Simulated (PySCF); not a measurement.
Gas-phase reaction: SiN + 3 C3H8 = HSiNH2 + 3 C3H7 (n-propyl)

Energies from PySCF, thermal terms from the rigid-rotor harmonic-oscillator model, ideal gas at 1 bar. † marks an energy on the PBE0/def2-TZVP geometry and frequencies; other levels use their own. 6-31G* has spherical d functions here. Open shells (unrestricted): SiN (multiplicity 2), C3H7 (n-propyl) (multiplicity 2); the rest are closed-shell singlets. B3LYP is the form with VWN-RPA correlation. No R ln 2 is added for the mirror-image form of C3H7 (n-propyl). HSiNH2: computed as isolated molecules; such fragments, hydroxides, amides, oligomers or adducts are transient or little studied in the gas. The harmonic model lacks anharmonicity and excited electronic states, which grow with temperature; levels with a mode under 35 cm⁻¹ are left out. Internal rotation in C3H8, HSiNH2, C3H7 (n-propyl) is treated as a harmonic vibration of one conformer, which makes the entropy rough.

| level | ΔE electronic, kJ | ΔH°(298 K), kJ | ΔS°(298 K), J/K | ΔG°(1400 K), kJ |
|---|---|---|---|---|
| B3LYP/6-31G* | 285 | 251 | 85 | 105 |
| B3LYP/def2-TZVP† | 251 | 218 | 88 | 68 |
| PBE/def2-TZVP† | 269 | 236 | 88 | 86 |
| PBE0/def2-SVP† | 237 | 204 | 88 | 55 |
| PBE0/def2-TZVP | 237 | 204 | 88 | 54 |
| r2SCAN/def2-TZVP† | 228 | 195 | 88 | 45 |
| ωB97X-V/def2-TZVP† | 254 | 221 | 88 | 71 |
ΔH° is lowest at r2SCAN/def2-TZVP† and highest at B3LYP/6-31G*. No reference value is set beside these.
